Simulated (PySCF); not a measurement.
Gas-phase reaction: 4 SiH₂ + 4 H₂O → Si(OH)₄ + 3 SiH₄

Energies from PySCF (xtb for GFN2), thermal terms from the rigid-rotor harmonic-oscillator model, ideal gas at 1 bar. † marks an energy on the PBE0/def2-TZVP geometry and frequencies; other levels use their own. 6-31G* has spherical d functions here. All species are closed-shell singlets. B3LYP is the form with VWN-RPA correlation.

PBE0/def2-TZVP gives ΔH°(298 K) = -1389 kJ.

What do B3LYP/6-31G*, GFN2-xTB, B3LYP/def2-TZVP† give?

B3LYP/6-31G*: -1373 kJ; GFN2-xTB: -1429 kJ; B3LYP/def2-TZVP†: -1341 kJ. For scale, ΔH°(298 K) is -1389 kJ at this level, -1372 kJ at ωB97M-V/def2-TZVP†, and runs from -1491 to -1279 kJ over the 20 levels computed († marks an energy on the PBE0/def2-TZVP geometry).
